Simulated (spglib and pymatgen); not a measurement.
A powder of AlIn(CuSe₂)₂ is tetragonal.

Simulated powder pattern, Cu Kα, λ = 1.54184 Å (kinematic, ideal powder, no thermal factors, no anomalous dispersion; the 18 strongest lines at most, above 1 %, up to 2θ = 90°):

| 2θ (°) | I/Imax (%) |
|---|---|
| 17.23 | 3.5 |
| 21.82 | 3.9 |
| 26.87 | 100 |
| 28.07 | 3.5 |
| 34.87 | 3.9 |
| 35.72 | 4.4 |
| 44.48 | 24 |
| 44.65 | 48 |
| 52.73 | 29 |
| 53.04 | 14 |
| 64.72 | 7.3 |
| 65.26 | 3.6 |
| 71.39 | 5.3 |
| 71.65 | 11 |
| 82.04 | 14 |
| 82.42 | 7.1 |
| 88.13 | 6.0 |
| 88.38 | 3.1 |

### Question
What lattice and cell parameters give these lines?

### Answer
Centring I, a = b = 5.761 Å, c = 11.437 Å, α = β = γ = 90.00°. Lines: 17.23° (101), 21.82° (110), 26.87° (112), 28.07° (103), 34.87° (202), 35.72° (211)+(121), 44.48° (220), 44.65° (204), 52.73° (132)+(312), 53.04° (116), 64.72° (400), 65.26° (008), 71.39° (332), 71.65° (316)+(136), 82.04° (244)+(424), 82.42° (228), 88.13° (512)+(152), 88.38° (336). The structure behind the pattern has space group I-4 (No. 82); the lines alone need not fix it.

The structure is the DFT-relaxed one (GGA, GGA+U or r2SCAN) of Materials Project entry mp-1229046. By spglib and pymatgen, symprec 0.01 Å.
